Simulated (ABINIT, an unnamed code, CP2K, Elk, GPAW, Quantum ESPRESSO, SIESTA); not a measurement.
**Code comparison for Ca₂H₃Br (P1, 6 atoms in the cell)**

Self-consistent single point, at a second geometry (lattice scaled by 0.98). First geometry:

```
CELL_PARAMETERS angstrom
      3.90294     0.00000     0.00000
     -1.95147     3.38004     0.00000
      0.00000     0.00000     6.85353
ATOMIC_POSITIONS crystal
  Ca 0.67656 0.33846 0.18471
  Ca 0.33980 0.67080 0.81487
  H  0.65430 0.32589 0.85108
  H  0.32767 0.66617 0.15000
  H  0.99972 0.99906 0.99772
  Br 0.00194 0.99962 0.50162
```

Shared settings, as the unnamed code writes them: kpoints.mp_grid.grid = 6 6 3; scf.occupations.method = fermi_dirac; scf.occupations.width = 0.01 eV. Potentials and cutoffs stand in the table.

```
code                                                                                                                                      model  ΔF from the first geometry (meV/atom)  pressure (GPa)  largest force (eV/Å)  gap on the mesh (eV)       cutoff
----------------  -----------------------------------------------------------------------------------------------------------------------------  -------------------------------------  --------------  --------------------  --------------------  -----------
GPAW                                                                                      PBEsol, GPAW PAW datasets PBEsol (made by gpaw-setup)                                   -0.6            1.36                 0.255                 1.653       800 eV
Elk                                                             PBEsol, all-electron FP-LAPW, Elk's shipped species files, default APW+lo basis                                   -5.9               –                     –                 1.871     rgkmax 7
SIESTA            GGA PBEsol, numerical atomic orbitals TZP, PseudoDojo PBEsol standard norm-conserving potentials (rewritten from UPF to PSML)                                   30.7            7.50                 0.619                 2.403  grid 350 Ry
ABINIT                                                           PBEsol, norm-conserving pseudopotentials (PseudoDojo nc-sr-04 PBEsol standard)                                   -2.8            0.92                 0.241                 1.640        36 Ha
Quantum ESPRESSO                                                                           PBEsol, GBRV 1.5 ultrasoft (PBESOL) pseudopotentials                                   -2.6            0.96                 0.242                 1.641        40 Ry
unnamed                                                                                                         PBEsol, PAW files made with PBE                                   -2.6            0.93                 0.241                 1.639       420 eV
CP2K                                                                 PBEsol, GPW, DZVP-MOLOPT-SR-GTH basis, GTH-PBE potentials (GTH_POTENTIALS)                                   -3.3            0.96                 0.199                 0.830  grid 500 Ry
```

Size of the force on each atom (eV/Å): Sizes of forces hide their directions.

```tsv
code	Ca1	Ca2	H3	H4	H5	Br6
GPAW	0.255	0.218	0.210	0.174	0.063	0.055
SIESTA	0.619	0.567	0.415	0.362	0.057	0.076
ABINIT	0.241	0.205	0.208	0.172	0.064	0.053
Quantum ESPRESSO	0.242	0.206	0.208	0.172	0.064	0.053
unnamed code	0.241	0.205	0.208	0.172	0.064	0.054
CP2K	0.199	0.158	0.180	0.149	0.112	0.067
```

A dash marks a value that a program does not give, or that is left out as unsure.

Gaps are read on the mesh.

The spread over the programs that give each value: ΔF from the first geometry within 36.6 meV/atom; pressure within 6.58 GPa; largest force within 0.420 eV/Å; gap on the mesh within 1.573 eV.

SIESTA and CP2K use small atom-centred bases, whose incompleteness enters pressures, forces and empty levels differently from a plane-wave cutoff. Elk treats all electrons, but the usual bases taken here (sphere radii, linearisation, local orbitals, empty states) were not tested for convergence, so the values are no reference for the others. The unnamed code's pressure is given at a fixed set of plane waves, as the other plane-wave codes print theirs; with its correction for the finite basis it is 0.97 GPa. In the pressure, SIESTA (by 6.56) lies more than 1 GPa from the median of the plane-wave programs. In the gap, Elk (by 0.230), SIESTA (by 0.762) and CP2K (by 0.810) lie more than 0.12 eV from the median of the plane-wave programs. In the force vectors, SIESTA (by 0.395) lies more than 0.08 eV/Å from the median of the plane-wave programs.

The starting cell comes from a database of computed structures (which also holds hypothetical and non-ambient phases and stackings), without a prior relaxation at this level. Its atoms were displaced at random from the sites of space group no. 164. For this run, on top of that: lattice scaled by 0.98.

Keys are those of the unnamed code.
